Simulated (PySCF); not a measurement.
Gas-phase reaction: CCl₄ ⇌ CCl₂ + Cl₂

Energies from PySCF, thermal terms from the rigid-rotor harmonic-oscillator model, ideal gas at 1 bar. 'Table' is the NASA 1993 thermochemical table (part measured, part estimated). † marks an energy on the PBE0/def2-TZVP geometry and frequencies; other levels use their own. MP2 and CCSD(T) freeze the core. All species are closed-shell singlets. MP2 isn't extrapolated to the basis-set limit. CCSD(T) isn't extrapolated to the basis-set limit. The table's entry may be an old estimate for CCl₂ (not checked at source). Warning, large T1 diagnostic: CCl₂ (CCSD(T)/def2-TZVPP†).

```tsv
level	ΔH°(298 K), kJ
table	334.3
CCSD(T)/def2-TZVPP†	319.1
MP2/def2-TZVPP†	___
PBE/def2-TZVP†	___
PBE0/def2-SVP†	358.9
PBE0/def2-TZVP	___
```

Problem. Fill in the missing entries.

Solution. 
- MP2/def2-TZVPP†, ΔH°(298 K), kJ: 365.4
- PBE/def2-TZVP†, ΔH°(298 K), kJ: 303.3
- PBE0/def2-TZVP, ΔH°(298 K), kJ: 324.2
